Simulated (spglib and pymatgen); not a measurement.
## TiPd2 in I4/mmm

Space group I4/mmm (No. 139); a = b = 3.275 Å, c = 8.776 Å, α = β = γ = 90.00°

```tsv
atom	site	symmetry	x	y	z
Ti	2a	4/mmm	0.0000	0.0000	0.0000
Pd	4e	4mm	0.0000	0.0000	0.3431
```

In the conventional cell, repeated periodically, the Ti atom at (0.0000, 0.0000, 0.0000) of the first cell is removed; no atom relaxes.

Problem. Which space group has the crystal after this change?

Solution. Tetragonal, point group 4/mmm (order 16, from 16), Pearson symbol tP5. (No energy is implied.) Sites in one of the equivalent settings:

Space group P4/mmm (No. 123); a = 3.2748 Å, b = 3.2748 Å, c = 8.7765 Å, α = 90.00°, β = 90.00°, γ = 90.00°

```json
[
 {"atom": "Pd", "site": "2h", "symmetry": "4mm", "x": "0.5000", "y": "0.5000", "z": "0.1569"},
 {"atom": "Pd", "site": "2g", "symmetry": "4mm", "x": "0.0000", "y": "0.0000", "z": "0.3431"},
 {"atom": "Ti", "site": "1d", "symmetry": "4/mmm", "x": "0.5000", "y": "0.5000", "z": "0.5000"}
]
```

Coordinates from mp-1018121 of the Materials Project (computed, not measured). (spglib and pymatgen; tolerance 0.01 Å.)
